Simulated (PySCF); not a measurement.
Gas-phase reaction: AlH₃ → AlH + H₂

Energies from PySCF, thermal terms from the rigid-rotor harmonic-oscillator model, ideal gas at 1 bar. † marks an energy on the PBE0/def2-TZVP geometry and frequencies; other levels use their own. CCSD(T) freezes the core. 6-31G* has spherical d functions here. All species are closed-shell singlets. B3LYP is the form with VWN-RPA correlation. AlH₃: computed as isolated molecules; such fragments, hydroxides, amides, oligomers or adducts are transient or little studied in the gas. CCSD(T) isn't extrapolated to the basis-set limit.

```
level               ΔH°(298 K), kJ
------------------  --------------
B3LYP/6-31G*                   [?]
B3LYP/def2-TZVP†               118
BLYP/def2-TZVP†                [?]
CCSD(T)/def2-SVP†              [?]
HF/6-31G*                      129
M06-2X/def2-TZVP†              108
PBE0/def2-QZVP†                [?]
ωB97M-V/def2-TZVP†             121
ωB97X-V/def2-TZVP†             138
```

**Question.** Complete the blanks.

**Answer.** 
- B3LYP/6-31G*, ΔH°(298 K), kJ: 116
- BLYP/def2-TZVP†, ΔH°(298 K), kJ: 106
- CCSD(T)/def2-SVP†, ΔH°(298 K), kJ: 121
- PBE0/def2-QZVP†, ΔH°(298 K), kJ: 128
